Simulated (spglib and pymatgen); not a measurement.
Consider the following.

```yaml
crystal:
  lattice:
    - [2.12131, -8.09550, 0.00000]
    - [2.12131, 8.09550, 0.00000]
    - [0.00000, 0.00000, 11.02516]
  atoms:
    - { symbol: Cs, position: [0.25755, 0.74245, 0.25000] }
    - { symbol: Cs, position: [0.74245, 0.25755, 0.75000] }
    - { symbol: Ho, position: [0.00000, 0.00000, 0.00000] }
    - { symbol: Ho, position: [0.00000, 0.00000, 0.50000] }
    - { symbol: Mn, position: [0.53712, 0.46288, 0.25000] }
    - { symbol: Mn, position: [0.46288, 0.53712, 0.75000] }
    - { symbol: Se, position: [0.61525, 0.38475, 0.05597] }
    - { symbol: Se, position: [0.38475, 0.61525, 0.94403] }
    - { symbol: Se, position: [0.38475, 0.61525, 0.55597] }
    - { symbol: Se, position: [0.61525, 0.38475, 0.44403] }
    - { symbol: Se, position: [0.94604, 0.05396, 0.25000] }
    - { symbol: Se, position: [0.05396, 0.94604, 0.75000] }
```

**Question.** What is the symmetry of this crystal? Give space group, standard cell and sites.

**Answer.** Orthorhombic, point group mmm, Pearson symbol oS24; the primitive cell holds 12 atoms. Sites, in one of the equivalent choices of origin:

Space group Cmcm (No. 63); a = 4.243 Å, b = 16.191 Å, c = 11.025 Å, α = β = γ = 90.00°

| atom | site | symmetry | x | y | z |
|---|---|---|---|---|---|
| Cs | 4c | m2m | 0.0000 | 0.2575 | 0.2500 |
| Ho | 4a | 2/m.. | 0.0000 | 0.0000 | 0.0000 |
| Mn | 4c | m2m | 0.0000 | 0.5371 | 0.2500 |
| Se | 8f | m.. | 0.0000 | 0.6152 | 0.0560 |
| Se | 4c | m2m | 0.0000 | 0.0540 | 0.7500 |

Coordinates from mp-1213649 of the Materials Project (computed, not measured). (spglib and pymatgen; tolerance 0.01 Å.)
